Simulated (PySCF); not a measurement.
C3H7BO2, SMILES CB(C)C(=O)O.

Geometry: B3LYP-D3(BJ)/def2-SVP. Other conformers were not sampled.

All values below come from r2SCAN/def2-TZVP (PySCF).

Computed frontier levels, gap, dipole moment and polarisability:
highest occupied level: -6.41 eV
lowest empty level: -1.53 eV
orbital gap: 4.88 eV
dipole moment: 1.69 D
quadrupole, principal values (traceless, Buckingham form, about the centre of nuclear charge): -8.33, 0.90, 7.43 D·Å
mean static polarisability: 58.1 bohr³ (8.60 Å³)
polarisability, principal values: 53.0, 55.1, 66.1 bohr³
